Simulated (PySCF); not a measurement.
Gas-phase reaction: GeH₃ + H → GeH₄

Method: PySCF energies (xtb for GFN2) plus ideal-gas RRHO corrections (1 bar). † marks an energy on the PBE0/def2-TZVP geometry and frequencies; other levels use their own. MP2 freezes the core. 6-31G* has spherical d functions here. Open shells (unrestricted): GeH₃ (multiplicity 2), H (multiplicity 2); the rest are closed-shell singlets. GFN2 has no spin-polarisation term. B3LYP is the form with VWN-RPA correlation. Ge: all electrons, no relativistic terms. GeH₃: computed as isolated molecules; such fragments, hydroxides, amides, oligomers or adducts are transient or little studied in the gas. MP2 isn't extrapolated to the basis-set limit; its ΔH°(298 K) is -332.0 kJ in def2-SVP and -345.6 kJ in def2-TZVPP. The harmonic model lacks anharmonicity and excited electronic states, which grow with temperature; levels with a mode under 35 cm⁻¹ are left out.

| level | ΔE electronic, kJ | ΔH°(298 K), kJ | ΔS°(298 K), J/K | ΔG°(1200 K), kJ |
|---|---|---|---|---|
| B3LYP/6-31G* | -368 | -349 | -127 | -188 |
| B3LYP/def2-TZVP† | -371 | -352 | -127 | -190 |
| GFN2-xTB | -432 | -407 | -127 | -245 |
| HF/def2-TZVP† | -289 | -270 | -127 | -109 |
| M06-2X/def2-TZVP† | -356 | -337 | -127 | -176 |
| MP2/def2-SVP† | -351 | -332 | -127 | -171 |
| MP2/def2-TZVPP† | -365 | -346 | -127 | -184 |
| PBE/def2-SVP | -360 | -342 | -127 | -181 |
| LDA/def2-TZVP† | -402 | -383 | -127 | -222 |
| ωB97M-V/def2-TZVP† | -373 | -354 | -127 | -193 |
ΔH° is lowest at GFN2-xTB and highest at HF/def2-TZVP†. No reference value is set beside these.
